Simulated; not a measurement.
One thermal frame of composition Cu11Sn, cell Cu44Sn4, first heated far above this temperature, then brought to it [in the run: it was liquid; mean temperature 1534 K (target 1500 K); density 7.51 g/cm³, volume +8 % from the start cell's; mean pressure 0.9 GPa against a target of 0], 1500 K, computed (plane waves, PAW) at several levels on the same positions and k-sampling (one point, (1/4, 1/4, 1/4)); no spin polarisation or spin-orbit coupling.

The frame comes from MD with PBE. The base level is PBE (cutoff 420 eV), whose static pressure on this k-sampling is -0.2 GPa. On the run's last frame a denser k-mesh moved the forces by 0.048 eV/Å rms, the static pressure by 0.09 GPa and the free energy by 0 meV/atom, which is about how far such values are converged. That check is the base level's. Differences between levels on one k-sampling err less than the absolute values. Cutoffs of the other levels: 500 eV for r2SCAN, the files' default (420 eV for most) otherwise. Volume per atom 15.06 Å³.

```csv
level,static pressure less the base's (GPa),rms force change from the base (eV/Å),cost
PBE,0,0,(base)
r2SCAN,-4.4,0.09,about 2.5 core-minutes (a rough figure)
```

The program is an electronic-structure code.
